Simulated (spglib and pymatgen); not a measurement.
TbTl3: cubic, a = 4.7221 Å, b = 4.7221 Å, c = 4.7221 Å, α = 90.00°, β = 90.00°, γ = 90.00°.

### Question
Compute d for (0 -1 1) and (112) and their interplanar angle.

### Answer
d(0 -1 1) = 3.339 Å, d(112) = 1.928 Å, angle between normals 73.2°; both lie in the zone [-3 1 1].

### Question
Compute d for (313) and (302) and their interplanar angle.

### Answer
d(313) = 1.083 Å, d(302) = 1.310 Å, angle between normals 17.4°; both lie in the zone [2 3 -3].

### Question
Compute d for (011) and (2 1 -2) and their interplanar angle.

### Answer
d(011) = 3.339 Å, d(2 1 -2) = 1.574 Å, angle between normals 103.6°; both lie in the zone [-3 2 -2].

Structure: Materials Project mp-1886, relaxed with DFT. By spglib and pymatgen, symprec 0.01 Å.
